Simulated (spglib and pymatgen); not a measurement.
Space group I4/mmm (No. 139); a = b = 4.158 Å, c = 9.493 Å, α = β = γ = 90.00°

```json
[
 {"atom": "Ho", "site": "2a", "symmetry": "4/mmm", "x": "0.0000", "y": "0.0000", "z": "0.0000"},
 {"atom": "Si", "site": "4e", "symmetry": "4mm", "x": "0.0000", "y": "0.0000", "z": "0.3681"},
 {"atom": "Ru", "site": "4d", "symmetry": "-4m2", "x": "0.0000", "y": "0.5000", "z": "0.2500"}
]
```

Q: Generate every atomic position in the conventional cell.

A: 10 atoms, in fractional coordinates:

| atom | x | y | z |
|---|---|---|---|
| Ho | 0.0000 | 0.0000 | 0.0000 |
| Ho | 0.5000 | 0.5000 | 0.5000 |
| Si | 0.0000 | 0.0000 | 0.3681 |
| Si | 0.0000 | 0.0000 | 0.6319 |
| Si | 0.5000 | 0.5000 | 0.1319 |
| Si | 0.5000 | 0.5000 | 0.8681 |
| Ru | 0.0000 | 0.5000 | 0.2500 |
| Ru | 0.0000 | 0.5000 | 0.7500 |
| Ru | 0.5000 | 0.0000 | 0.2500 |
| Ru | 0.5000 | 0.0000 | 0.7500 |

Structure: Materials Project mp-5720, relaxed with DFT. Worked out with spglib and pymatgen to 0.01 Å.
